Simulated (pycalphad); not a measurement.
Source of the numbers: pycalphad with the COST 507 light-alloy database (1999); pressure 1 atm. No gas phase is included, though pure Zn would boil below 1450 K. The database dates from 1999; later assessments differ in places, in temperatures and in the compounds included. Diffusion is slow at the low end, where real alloys seldom reach equilibrium.

Molar enthalpy of Cu-1.37Zn (at.%) in equilibrium (SER reference):

```tsv
T (K)	H (kJ/mol)	phases
1450	45.01	liquid
1410	43.76	liquid
1370	42.50	liquid
1330	28.12	fcc
1290	26.93	fcc
1210	24.57	fcc
1130	22.23	fcc
1050	19.92	fcc
970	17.63	fcc
890	15.36	fcc
810	13.12	fcc
730	10.92	fcc
650	8.74	fcc
570	6.59	fcc
490	4.49	fcc
410	2.42	fcc
```

Cooling from 1370 K to 1330 K, across the freezing range, releases 14.4 kJ/mol, or 226 J/g. The slope is 31 J/(mol K) in the liquid and 30 J/(mol K) just below the solidus, where it includes any heat of precipitation. Liquidus 1353 K, solidus 1351 K. Changes were sought between steps of 40 K, so a narrower field can be missed.
